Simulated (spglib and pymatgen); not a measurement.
Space group P-4m2 (No. 115); a = b = 4.315 Å, c = 9.389 Å, α = β = γ = 90.00°

```csv
atom,site,symmetry,x,y,z
Tb,2g,2mm.,0.5000,0.0000,0.2353
Ni,1b,-4m2,0.5000,0.5000,0.0000
Sb,1c,-4m2,0.5000,0.5000,0.5000
Sb,1d,-4m2,0.0000,0.0000,0.5000
Sb,2g,2mm.,0.0000,0.5000,0.1271
```

Problem. Compute the powder pattern for Co Kα radiation (λ = 1.79026 Å).

Solution. Simulated powder pattern, Co Kα, λ = 1.79026 Å (kinematic, ideal powder, no thermal factors, no anomalous dispersion; the 30 strongest lines at most, above 1 %, up to 2θ = 90°):

| 2θ (°) | I/Imax (%) | hkl |
|---|---|---|
| 23.95 | 2.2 | (100) |
| 26.39 | 19 | (101) |
| 32.73 | 18 | (102) |
| 33.24 | 22 | (003) |
| 34.12 | 13 | (110) |
| 35.94 | 51 | (111) |
| 40.96 | 100 | (112) |
| 41.38 | 56 | (103) |
| 44.84 | 6.5 | (004) |
| 49.03 | 58 | (200) |
| 51.46 | 2.0 | (104) |
| 56.53 | 5.2 | (211) |
| 57.52 | 5.9 | (114) |
| 60.20 | 6.3 | (212) |
| 60.52 | 16 | (203) |
| 62.65 | 17 | (105) |
| 66.04 | 29 | (213) |
| 68.08 | 1.5 | (115) |
| 68.60 | 7.6 | (204) |
| 71.85 | 19 | (220) |
| 74.96 | 7.7 | (106) |
| 78.39 | 1.5 | (205) |
| 80.01 | 12 | (116) |
| 81.50 | 7.2 | (223) |
| 81.99 | 2.4 | (310) |
| 83.04 | 9.9 | (311) |
| 83.39 | 16 | (215) |
| 86.18 | 25 | (312) |
| 86.46 | 7.3 | (303) |
| 88.82 | 4.0 | (224) |

Coordinates from mp-1217712 of the Materials Project (computed, not measured). By spglib and pymatgen, symprec 0.01 Å.
